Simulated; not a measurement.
Input:

Input for the program:
```yaml
crystal:
  periodic: [false, false, false]
  atoms:
    - {symbol: Mo, position_ang: [0.00238230, 0.00785297, -0.21397566]}
    - {symbol: F, position_ang: [1.73549190, 0.00011093, 0.51933710]}
    - {symbol: F, position_ang: [-1.74660930, -0.03675815, 0.47921597]}
basis:
  gaussian:
    orbitals: def2-TZVP
hamiltonian:
  xc: b3lyp
  dispersion: d3bj
magnetization: {spin_polarized: true, initial_magnetization: 4}
phonons: {temperatures: {t_min: 298.15, t_max: 298.15, t_step: 100}}
```

What final total energy does it print?

-268.04134 Eh (B3LYP-D3(BJ)/def2-TZVP). The basis has 102 functions.

The spin state was set by rule; other spins were not relaxed.
